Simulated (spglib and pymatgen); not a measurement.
This cell was written in a non-standard basis with a shifted origin.

```
CELL_PARAMETERS angstrom
      0.70204     1.22170   -13.83493
      5.43903     2.04023    -6.53306
     -4.01913    -6.48527     4.26781
ATOMIC_POSITIONS crystal
  Fe 0.44969 0.91041 0.52738
  Fe 0.43891 0.43197 0.02738
  Fe 0.69430 0.42119 0.52738
  Fe 0.94969 0.41041 0.02738
  Fe 0.93891 0.93197 0.52738
  Fe 0.19430 0.92119 0.02738
  S  0.90433 0.83140 0.18661
  S  0.23329 0.50244 0.85765
  S  0.65531 0.83994 0.69711
  S  0.48427 0.50048 0.35765
  S  0.73329 0.51294 0.86815
  S  0.15531 0.82944 0.68661
  S  0.98427 0.51098 0.36815
  S  0.40433 0.84190 0.19711
  Tl 0.81423 0.18306 0.02911
  Tl 0.57437 0.16278 0.52911
  Tl 0.07437 0.15932 0.52565
  Tl 0.31423 0.17960 0.02565
```

**Question.** Determine the space group and list the independent atoms.

**Answer.** Orthorhombic, point group mmm, Pearson symbol oI36; the primitive cell holds 18 atoms. Sites, in one of the equivalent choices of origin:

Space group Ibam (No. 72); a = 5.187 Å, b = 10.598 Å, c = 12.903 Å, α = β = γ = 90.00°

```tsv
atom	site	symmetry	x	y	z
Tl	8j	..m	0.2517	0.1301	0.0000
Fe	4b	222	0.0000	0.5000	0.2500
Fe	8g	.2.	0.0000	0.2554	0.2500
S	16k	1	0.2448	0.1245	0.3355
```

The structure is the DFT-relaxed one (GGA, GGA+U or r2SCAN) of Materials Project entry mp-17488. Analysis: spglib and pymatgen, 0.01 Å.
